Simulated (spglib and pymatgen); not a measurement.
Space group P2₁ (No. 4); a = 4.374 Å, b = 3.833 Å, c = 6.251 Å, α = 90.00°, β = 107.61°, γ = 90.00°

| atom | site | symmetry | x | y | z |
|---|---|---|---|---|---|
| Nd | 2a | 1 | 0.6690 | 0.2775 | 0.3079 |
| H | 2a | 1 | 0.0338 | 0.3618 | 0.9495 |
| O | 2a | 1 | 0.2400 | 0.2756 | 0.4616 |
| O | 2a | 1 | 0.2364 | 0.2646 | 0.9447 |

Task: Describe the stacking of atomic layers parallel to (100) and the surface mesh of an ideal cut.

Result: Surface mesh 3.833 Å × 6.251 Å, angle 90.0°, area 23.96 Å². The stacking repeats (up to a lateral shift) every 4.169 Å. Layers (atoms within 0.1 Å grouped), per mesh:

```json
[
 {"layer": "1", "height (Å)": "0.00", "atoms": "Nd", "gap to next (Å)": "0.39"},
 {"layer": "2", "height (Å)": "0.39", "atoms": "O2", "gap to next (Å)": "0.85"},
 {"layer": "3", "height (Å)": "1.24", "atoms": "H", "gap to next (Å)": "0.28"},
 {"layer": "4", "height (Å)": "1.52", "atoms": "H", "gap to next (Å)": "0.85"},
 {"layer": "5", "height (Å)": "2.37", "atoms": "O2", "gap to next (Å)": "0.39"},
 {"layer": "6", "height (Å)": "2.76", "atoms": "Nd", "gap to next (Å)": "1.41"}
]
```

Coordinates from mp-625359 of the Materials Project (computed, not measured). (spglib and pymatgen; tolerance 0.01 Å.)
